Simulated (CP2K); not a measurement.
CP2K 2026.2, DFT, PBE, Gaussian and plane waves, DZVP-MOLOPT bases, GTH-PBE potentials: MgSe, atoms displaced (from the phase in space group 186, mp-1018040), 4 atoms. Basis and mesh were picked for this test and aren't claimed converged.

```yaml
cell: 4.22, 4.22, 6.82 Å; 90, 90, 120°
distance_to_the_nearest_atom: 2.50 to 2.54 Å
task: scf
basis: Mg=DZVP-MOLOPT-SR-GTH-q10 Se=DZVP-MOLOPT-SR-GTH-q6
GLOBAL/RUN_TYPE: ENERGY_FORCE
GLOBAL/PRINT_LEVEL: LOW
QS/METHOD: GPW
QS/EPS_DEFAULT: 1e-12
MGRID/CUTOFF: 500 Ry
MGRID/REL_CUTOFF: 50 Ry
SCF/SCF_GUESS: ATOMIC
SCF/EPS_SCF: 1e-06
SCF/MAX_SCF: 150
SCF/DIAGONALIZATION/ALGORITHM: STANDARD
SCF/ADDED_MOS: 6
SCF/SMEAR/METHOD: FERMI_DIRAC
SCF/SMEAR/ELECTRONIC_TEMPERATURE: [K] 300
KPOINTS/SCHEME: MONKHORST-PACK 4 4 2
KPOINTS/GAMMA_CENTERED: T
GLOBAL/PREFERRED_DIAG_LIBRARY: ELPA (default)
MGRID/NGRIDS: 4 (default)
basis_functions: 44
```

Settings of this run: SCF/MIXING/METHOD = KERKER_MIXING, SCF/MIXING/ALPHA = 0.4, SCF/MIXING/NBUFFER = 8, SCF/MIXING/BETA = 0.5, SCF/MIXING/NMIXING = 2; 2 ranks.

| step | method | convergence | change of energy (Ha) |
|---|---|---|---|
| 1 | NoMix/Diag. | 2.02829155 | -1.46E+02 |
| 2 | Kerker/Diag. | 0.11501308 | 6.79E-01 |
| 3 | Kerker/Diag. | 0.04381293 | -2.84E-01 |
| 4 | Kerker/Diag. | 0.01660062 | -1.14E-01 |
| 5 | Kerker/Diag. | 0.00646881 | -4.63E-02 |
| 6 | Kerker/Diag. | 0.00265803 | -1.87E-02 |
| 7 | Kerker/Diag. | 0.00118162 | -7.32E-03 |
| 8 | Kerker/Diag. | 0.00058012 | -2.62E-03 |
| 9 | Kerker/Diag. | 0.00031613 | -7.44E-04 |
| 10 | Kerker/Diag. | 0.00022297 | -4.64E-05 |
| 11 | Kerker/Diag. | 0.00015355 | 1.71E-04 |
| 12 | Kerker/Diag. | 0.00010370 | 2.04E-04 |
| 13 | Kerker/Diag. | 0.00006933 | 1.75E-04 |
| 14 | Kerker/Diag. | 0.00004611 | 1.34E-04 |
| 15 | Kerker/Diag. | 0.00003059 | 9.61E-05 |
| 16 | Kerker/Diag. | 0.00002028 | 6.65E-05 |
| 17 | Kerker/Diag. | 0.00001369 | 4.50E-05 |
| 18 | Kerker/Diag. | 0.00000979 | 3.00E-05 |
| 19 | Kerker/Diag. | 0.00000703 | 1.98E-05 |
| 20 | Kerker/Diag. | 0.00000505 | 1.30E-05 |
| 21 | Kerker/Diag. | 0.00000364 | 8.44E-06 |
| 22 | Kerker/Diag. | 0.00000263 | 5.48E-06 |
| 23 | Kerker/Diag. | 0.00000190 | 3.54E-06 |
| 24 | Kerker/Diag. | 0.00000137 | 2.29E-06 |
| 25 | Kerker/Diag. | 0.00000100 | 1.48E-06 |

It converged after 25 SCF steps.

Question: The cycle is slow. Which setting should be changed?

Answer: One answer among several that fit: SCF/MIXING/METHOD = BROYDEN_MIXING (12 SCF steps), all else kept. The other changes of this size gave: SCF/MIXING/METHOD = MULTISECANT_MIXING (not converged). The first change moves the result by: energy under 0.001 meV/atom, forces (largest component) 0.0092 meV/Å. Counts are of single runs.
